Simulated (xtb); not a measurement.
Job for xtb: GFN2-xTB on GeH4Se2 (SMILES [SeH][GeH2][SeH]), a point of a torsion scan.

```
$ xtb mol.xyz --gfn 2 --opt vtight --chrg 0 --uhf 0 --input xcontrol
7

Se    -1.81219226     0.88918258    -0.11404818
Ge    -0.23593406    -0.83675167     0.02725276
Se    -0.08492554    -2.01138612    -1.99387502
H     -1.18961414     2.27759505     0.14273837
H     -0.67251604    -1.85220387     1.11521265
H      1.14001194    -0.23169418     0.38623547
H      0.23996540    -0.98521961    -3.08644343
$constrain
  force constant=1.0
  dihedral: 4,1,2,3,240.0
$end
```

Output:

```
[...]
           -------------------------------------------------
          |                Calculation Setup                |
           -------------------------------------------------



           -------------------------------------------------
          |                 G F N 2 - x T B                 |
           -------------------------------------------------

        Reference                      10.1021/acs.jctc.8b01176
      * Hamiltonian:
        H0-scaling (s, p, d)           1.850000    2.230000    2.230000
        zeta-weighting                 0.500000
      * Dispersion:
        s8                             2.700000
        a1                             0.520000
        a2                             5.000000
        s9                             5.000000
      * Repulsion:
        kExp                           1.500000    1.000000
        rExp                           1.000000
      * Coulomb:
        alpha                          2.000000
        third order                    shell-resolved
        anisotropic                    true
        a3                             3.000000
        a5                             4.000000
        cn-shift                       1.200000
        cn-exp                         4.000000
        max-rad                        5.000000


          ...................................................
          :                      SETUP                      :
          :.................................................:
          :  # basis functions                  34          :
          :  # atomic orbitals                  31          :
          :  # shells                           13          :
          :  # electrons                        20          :
          :  max. iterations                   250          :
          :  Hamiltonian                  GFN2-xTB          :
          :  restarted?                      false          :
          :  GBSA solvation                  false          :
          :  PC potential                    false          :
          :  electronic temp.          300.0000000     K    :
          :  accuracy                    1.0000000          :
          :  -> integral cutoff          0.2500000E+02      :
          :  -> integral neglect         0.1000000E-07      :
          :  -> SCF convergence          0.1000000E-05 Eh   :
          :  -> wf. convergence          0.1000000E-03 e    :
          :  Broyden damping             0.4000000          :
          :  net charge                          0          :
          :  unpaired electrons                  0          :
          ...................................................

 iter      E             dE          RMSdq      gap      omega  full diag
   1    -10.3329772 -0.103330E+02  0.759E+00    4.05       0.0  T
   2    -10.3006612  0.323159E-01  0.660E+00    4.23       1.0  T
   3    -10.3517805 -0.511193E-01  0.365E+00    3.99       1.0  T
   4    -10.3660496 -0.142691E-01  0.792E-01    3.99       1.0  T
   5    -10.3659274  0.122208E-03  0.565E-01    3.99       1.0  T
   6    -10.3661549 -0.227534E-03  0.261E-01    4.00       1.0  T
   7    -10.3662459 -0.909502E-04  0.788E-02    4.00       1.0  T
   8    -10.3662526 -0.677810E-05  0.116E-02    4.01       3.2  T
   9    -10.3662527 -0.227746E-07  0.856E-03    4.01       4.4  T
  10    -10.3662527 -0.214549E-07  0.587E-03    4.01       6.4  T
  11    -10.3662527 -0.449367E-07  0.973E-04    4.01      38.8  T
  12    -10.3662527 -0.571795E-09  0.441E-04    4.01      85.6  T

   *** convergence criteria satisfied after 12 iterations ***

         #    Occupation            Energy/Eh            Energy/eV
      -------------------------------------------------------------
         1        2.0000           -0.7544511             -20.5297
       ...           ...                  ...                  ...
         4        2.0000           -0.4854574             -13.2100
         5        2.0000           -0.4840957             -13.1729
         6        2.0000           -0.4676296             -12.7248
         7        2.0000           -0.4402467             -11.9797
         8        2.0000           -0.4278030             -11.6411
         9        2.0000           -0.3946966             -10.7402
        10        2.0000           -0.3902431             -10.6191 (HOMO)
        11                         -0.2430477              -6.6137 (LUMO)
        12                         -0.2309544              -6.2846
        13                         -0.2113681              -5.7516
        14                         -0.1711976              -4.6585
        15                         -0.1388972              -3.7796
       ...                                ...                  ...
        31                          1.3803513              37.5613
      -------------------------------------------------------------
                  HL-Gap            0.1471955 Eh            4.0054 eV
             Fermi-
[...]
           -0.1744000              -4.7457
        14                         -0.1575566              -4.2873
        15                         -0.1308355              -3.5602
       ...                                ...                  ...
        31                          1.4196163              38.6297
      -------------------------------------------------------------
                  HL-Gap            0.1392938 Eh            3.7904 eV
             Fermi-level           -0.3234091 Eh           -8.8004 eV

 SCC (total)                   0 d,  0 h,  0 min,  0.006 sec
 SCC setup                      ...        0 min,  0.000 sec (  1.178%)
 Dispersion                     ...        0 min,  0.000 sec (  0.641%)
 classical contributions        ...        0 min,  0.000 sec (  0.150%)
 integral evaluation            ...        0 min,  0.002 sec ( 24.785%)
 iterations                     ...        0 min,  0.001 sec ( 22.765%)
 molecular gradient             ...        0 min,  0.003 sec ( 47.626%)
 printout                       ...        0 min,  0.000 sec (  2.541%)

         :::::::::::::::::::::::::::::::::::::::::::::::::::::
         ::                     SUMMARY                     ::
         :::::::::::::::::::::::::::::::::::::::::::::::::::::
         :: total energy             -10.358438700658 Eh    ::
         :: gradient norm              0.000285959560 Eh/a0 ::
         :: HOMO-LUMO gap              3.790378069265 eV    ::
         ::.................................................::
         :: SCC energy               -10.388407044431 Eh    ::
         :: -> isotropic ES           -0.000257408021 Eh    ::
         :: -> anisotropic ES          0.000684389024 Eh    ::
         :: -> anisotropic XC          0.002596522173 Eh    ::
         :: -> dispersion             -0.004938964308 Eh    ::
         :: repulsion energy           0.029968343747 Eh    ::
         :: add. restraining           0.000000000027 Eh    ::
         :: total charge               0.000000000000 e     ::
         :::::::::::::::::::::::::::::::::::::::::::::::::::::

           -------------------------------------------------
          |                Property Printout                |
           -------------------------------------------------

    * Orbital Energies and Occupations

         #    Occupation            Energy/Eh            Energy/eV
      -------------------------------------------------------------
         1        2.0000           -0.7575331             -20.6135
         2        2.0000           -0.7558990             -20.5691
         3        2.0000           -0.6449794             -17.5508
         4        2.0000           -0.4926544             -13.4058
         5        2.0000           -0.4887391             -13.2993
         6        2.0000           -0.4638773             -12.6227
         7        2.0000           -0.4471913             -12.1687
         8        2.0000           -0.4349741             -11.8362
         9        2.0000           -0.3966083             -10.7923
        10        2.0000           -0.3930560             -10.6956 (HOMO)
        11                         -0.2537622              -6.9052 (LUMO)
        12                         -0.2119297              -5.7669
        13                         -0.1744000              -4.7457
        14                         -0.1575566              -4.2873
        15                         -0.1308355              -3.5602
        16                         -0.1042708              -2.8374
        17                         -0.0330967              -0.9006
        18                         -0.0267976              -0.7292
        19                         -0.0177521              -0.4831
        20                         -0.0084107              -0.2289
        21                          0.0182668               0.4971
       ...                                ...                  ...
        31                          1.4196163              38.6297
      -------------------------------------------------------------
                  HL-Gap            0.1392938 Eh            3.7904 eV
             Fermi-level           -0.3234091 Eh           -8.8004 eV

     #   Z          covCN         q      C6AA      α(0)
     1  34 Se       1.811    -0.246   244.061    27.223
     2  32 Ge       3.640     0.215   167.712    23.267
Note: The following floating-point exceptions are signalling: IEEE_UNDERFLOW_FLAG IEEE_DENORMAL
normal termination of xtb
     3  34 Se       1.813    -0.244   243.987    27.219
     4   1 H        0.925     0.150     1.393     1.846
     5   1 H        0.934    -0.017     3.360     2.866
     6   1 H        0.932    -0.014     3.316     2.847
     7   1 H        0.925     0.156     1.350     1.817

 Mol. C6AA /au·bohr⁶  :       2515.476161
 Mol. C8AA /au·bohr⁸  :     166866.359942
 Mol. α(0) /au        :         87.085246


Wiberg/Mayer (AO) data.
largest (>0.10) Wiberg bond orders for each atom

 ---------------------------------------------------------------------------
     #   Z sym  total        # sym  WBO       # sym  WBO       # sym  WBO
 ---------------------------------------------------------------------------
     1  34 Se   2.140 --     2 Ge   0.959     4 H    0.939
     2  32 Ge   3.592 --     3 Se   0.985     1 Se   0.959     5 H    0.793
                             6 H    0.779
     3  34 Se   2.156 --     2 Ge   0.985     7 H    0.931
     4   1 H    0.978 --     1 Se   0.939
     5   1 H    1.000 --     2 Ge   0.793
     6   1 H    1.000 --     2 Ge   0.779
     7   1 H    0.976 --     3 Se   0.931
 ---------------------------------------------------------------------------

Topologies differ in total number of bonds
Writing topology from bond orders to xtbtopo.mol

molecular dipole:
                 x           y           z       tot (Debye)
 q only:        0.533       0.564       0.152
   full:        0.600       0.437       0.438       2.192
molecular quadrupole (traceless):
                xx          xy          yy          xz          yz          zz
 q only:       -2.396       0.830      -0.659      -1.096      -2.574       3.056
  q+dip:       -1.683       4.004      -0.350      -0.889      -4.884       2.032
   full:       -2.523       3.728       0.799      -1.193      -4.687       1.724

           -------------------------------------------------
          |                Geometry Summary                 |
           -------------------------------------------------

      molecular mass/u    :      234.5780903
   center of mass at/Å    :       -0.7206546      -0.6357101      -0.7619158
  moments of inertia/u·Å² :        0.9280435E+02   0.6323259E+03   0.7134653E+03
rotational constants/cm⁻¹ :        0.1816470E+00   0.2665972E-01   0.2362782E-01

 * 4 selected distances

     #   Z          #   Z                                           value/Å
     1  34 Se       4   1 H                                       1.4390077 (min)
     2  32 Ge       5   1 H                                       1.5157781
     2  32 Ge       6   1 H                                       1.5227913 (max)
     3  34 Se       7   1 H                                       1.4402385

 * 2 distinct bonds (by element types)

   Z      Z             #   av. dist./Å        max./Å        min./Å
   1 H   32 Ge          2     1.5192847     1.5227913     1.5157781
   1 H   34 Se          2     1.4396231     1.4402385     1.4390077


optimized geometry written to: xtbopt.xyz


           -------------------------------------------------
          | TOTAL ENERGY              -10.358438700658 Eh   |
          | GRADIENT NORM               0.000285959560 Eh/α |
          | HOMO-LUMO GAP               3.790378069265 eV   |
           -------------------------------------------------

------------------------------------------------------------------------
------------------------------------------------------------------------
 total:
 SCF:
 ANC optimizer:
```

The run finished.

Warnings raised: the energy holds the restraint's term.

Cost: about 0.4 core-seconds (a rough figure).
